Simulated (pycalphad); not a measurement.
Phase fractions of Ti-1.945Mo (wt.%)

All values are pycalphad results on the COST 507 light-alloy database (1999) (1 atm), not direct measurements. The database dates from 1999; later assessments differ in places, in temperatures and in the compounds included. Amounts are mole fractions of atoms. Kinetics are ignored, which matters at the lower temperatures.

```json
[
 {"T (K)": "1170", "LIQUID": "-", "BCC_A2": "1.000", "HCP_A3": "-"},
 {"T (K)": "1090", "LIQUID": "-", "BCC_A2": "0.286", "HCP_A3": "0.714"},
 {"T (K)": "1010", "LIQUID": "-", "BCC_A2": "0.088", "HCP_A3": "0.912"},
 {"T (K)": "930", "LIQUID": "-", "BCC_A2": "0.044", "HCP_A3": "0.956"},
 {"T (K)": "850", "LIQUID": "-", "BCC_A2": "0.029", "HCP_A3": "0.971"},
 {"T (K)": "770", "LIQUID": "-", "BCC_A2": "0.023", "HCP_A3": "0.977"},
 {"T (K)": "690", "LIQUID": "-", "BCC_A2": "0.019", "HCP_A3": "0.981"},
 {"T (K)": "610", "LIQUID": "-", "BCC_A2": "0.017", "HCP_A3": "0.983"},
 {"T (K)": "530", "LIQUID": "-", "BCC_A2": "0.015", "HCP_A3": "0.985"}
]
```

BCC_A2 is bcc; HCP_A3 is hcp.
